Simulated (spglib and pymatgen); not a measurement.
Ba$_{4}$Os$_{6}$ClO$_{18}$ in I23

```cif
data_Ba8Cl2O36Os12
_chemical_formula_sum 'Ba8 Os12 Cl2 O36'
_space_group_name_H-M_alt 'I23'
_space_group_IT_number 197
_space_group_name_Hall 'I 2 2 3'
_cell_length_a 9.48765
_cell_length_b 9.48765
_cell_length_c 9.48765
_cell_angle_alpha 90.000
_cell_angle_beta 90.000
_cell_angle_gamma 90.000
loop_
_atom_site_label
_atom_site_type_symbol
_atom_site_symmetry_multiplicity
_atom_site_Wyckoff_symbol
_atom_site_fract_x
_atom_site_fract_y
_atom_site_fract_z
_atom_site_occupancy
Ba1 Ba 8 c 0.31510 0.31510 0.31510 1
Os1 Os 12 e 0.00000 0.50000 0.13480 1
Cl1 Cl 2 a 0.00000 0.00000 0.00000 1
O1 O 24 f 0.01150 0.35960 0.29070 1
O2 O 12 d 0.00000 0.00000 0.33900 1
```

Problem. Which tensor components does the point group allow?

Solution. 
* **Point group**: 23
* **Centre of inversion**: no
* **Chiral (Sohncke) group**: yes
* **Spontaneous polarisation**: forbidden
* **Dielectric tensor**: 1 independent; non-zero ε11, ε22, ε33
* **Piezoelectric tensor**: 1 independent; non-zero d14, d25, d36
* **Elastic tensor**: 3 independent; non-zero C11, C12, C13, C22, C23, C33, C44, C55, C66

(Cartesian frame: a along x, b in the xy plane; Voigt indices.)

Coordinates from mp-561099 of the Materials Project (computed, not measured). Analysis: spglib and pymatgen, 0.01 Å.
